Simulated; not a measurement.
# Gate voltage at the highest density: 2H-ZrBr2 monolayer

A layer charged from two gates alike needs a voltage that grows with the carrier density; the slope is e over the total capacitance.

Set-up. Plane waves with PAW datasets (the program's set soft_2), PBE-D3(BJ); isolated slab, charged sheets 5 Å from the outer atoms behind model barriers, atoms held, Fermi-Dirac smearing of 0.02585 eV. The voltage is that of the gates (their mean) against the layer's Fermi level, from the uncharged case, which has a gap of 0.82 eV.

```
  run  added electrons (10¹³ per cm²)  gate voltage (V)
run 1                            1.00              0.74
run 2                            3.00              1.48
run 3                            6.00              2.54
run 4                           10.00                 ?
```

Q: Estimate the withheld value from the rows shown.

A least-squares line through the 3 rows shown has slope 0.3595 and intercept 0.3883; no row lies more than 0.01 V off it. The capacitance is 1.602/0.3595 = 4.46 µF/cm², against 3.54 µF/cm² for plates 5 Å apart in vacuum on both sides; it is the larger, as where the added charge has its centre outside the outer atoms (not examined here). The intercept is mostly the shift of the Fermi level from inside the gap to the band edge. At 10.00 it gives 0.3595 × 10.00 + 0.3883 = 3.98 V, beyond the rows fitted. Rounding and scatter of the rows alone allow about ±0.035 V there.

The run itself gives 3.92 V: a miss of −0.06 V, or 1.5 % of the value. The capacitance rises a little towards the highest density.

**Limits.** The gates are model sheets, not atoms, and low densities sample few k-points.

Wall times in the study that this comes from, which may hold more runs than are used here (PBE-D3(BJ), ZrBr2, 3 atoms, cutoff 420 eV), all on 4 threads of Arm Neoverse V1, shared host:

| run | charge | k-mesh | wall time |
| --- | --- | --- | --- |
| cell relaxation | 0 | 12×12×1 | 32 s |
| SCF, bands and DOS | 0 | 42×42×1 | 54 s |
| SCF | -0.010728 | 42×42×1 | 54 s |
| SCF | -0.032186 | 42×42×1 | 53 s |
| SCF | -0.064372 | 42×42×1 | 53 s |
| SCF | -0.107286 | 42×42×1 | 53 s |
| SCF | +0.010728 | 42×42×1 | 57 s |
| SCF | +0.032186 | 42×42×1 | 56 s |
| SCF, bands and DOS | +0.064372 | 42×42×1 | 64 s |
| SCF, bands and DOS | +0.107286 | 42×42×1 | 62 s |

[Logs are printed without paths, hosts, clocks, repeated set-up lines and the standing remarks that a program may print on its own settings, such as how far it seeks lower states.]
